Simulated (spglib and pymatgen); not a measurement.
The cell below is in an arbitrary setting: basis, origin, orientation and order of atoms are not standard.

```
CELL_PARAMETERS angstrom
      5.11134     5.94585    -1.18433
      3.12765     1.59938    -4.26730
     -5.92588     4.56622    -2.62470
ATOMIC_POSITIONS crystal
  Fe 0.71348 0.80149 0.29002
  Fe 0.21348 0.80149 0.79002
  O  0.00576 0.30694 0.24273
  O  0.73837 0.68681 0.53842
  O  0.50601 0.71299 0.24321
  O  0.42095 0.29805 0.74321
  O  0.00601 0.30493 0.83683
  O  0.92120 0.89150 0.74273
  O  0.92095 0.88999 0.33683
  O  0.18859 0.73659 0.03842
  O  0.42120 0.29604 0.33731
  O  0.68859 0.91617 0.04162
  O  0.23837 0.86639 0.54162
  O  0.50576 0.71148 0.83731
  Pr 0.26761 0.23454 0.03985
  Pr 0.65935 0.34280 0.53985
  Pr 0.76761 0.26018 0.04019
  Pr 0.15935 0.36844 0.54019
  V  0.71348 0.80149 0.79002
  V  0.21348 0.80149 0.29002
```

Task: Reduce this cell to its standard setting and name the space group.

Result: Monoclinic, point group 2/m, Pearson symbol mP20; the primitive cell holds 20 atoms. Sites, in one of the equivalent choices of origin:

Space group P2₁/c (No. 14); a = 5.527 Å, b = 5.686 Å, c = 9.661 Å, α = γ = 90.00°, β = 124.86°

```csv
atom,site,symmetry,x,y,z
Pr,4e,1,0.2626,0.0541,0.2498
V,2c,-1,0.0000,0.0000,0.5000
Fe,2b,-1,0.5000,0.5000,0.5000
O,4e,1,0.1618,0.4751,0.2516
O,4e,1,0.2508,0.7925,0.0468
O,4e,1,0.3450,0.2923,0.0473
```

Structure: Materials Project mp-1219885, relaxed with DFT. Analysis: spglib and pymatgen, 0.01 Å.
